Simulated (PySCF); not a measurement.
Gas-phase reaction: BHCl₂ + BH₃ ⇌ 2 BH₂Cl

Method: PySCF energies (xtb for GFN2) plus ideal-gas RRHO corrections (1 bar). † marks an energy on the PBE0/def2-TZVP geometry and frequencies; other levels use their own. CCSD(T) freezes the core. 6-31G* has spherical d functions here. All species are closed-shell singlets. BH₂Cl: computed as isolated molecules; such fragments, hydroxides, amides, oligomers or adducts are transient or little studied in the gas. CCSD(T) isn't extrapolated to the basis-set limit.

| level | ΔH°(298 K), kJ |
|---|---|
| CCSD(T)/def2-SVP† | (withheld) |
| CCSD(T)/def2-TZVPP† | -10 |
| GFN2-xTB | -27 |
| HF/6-31G* | -13 |
| PBE/def2-SVP | -10 |
| PBE/def2-TZVP† | (withheld) |
| PBE0/def2-QZVP† | -11 |
| r2SCAN/def2-TZVP† | -9 |
| LDA/def2-TZVP† | (withheld) |
| ωB97M-V/def2-TZVP† | -9 |
| ωB97X-V/def2-TZVP† | (withheld) |

**Question.** Some entries are withheld; supply them.

**Answer.** 
- CCSD(T)/def2-SVP†, ΔH°(298 K), kJ: -10
- PBE/def2-TZVP†, ΔH°(298 K), kJ: -12
- LDA/def2-TZVP†, ΔH°(298 K), kJ: -11
- ωB97X-V/def2-TZVP†, ΔH°(298 K), kJ: -9
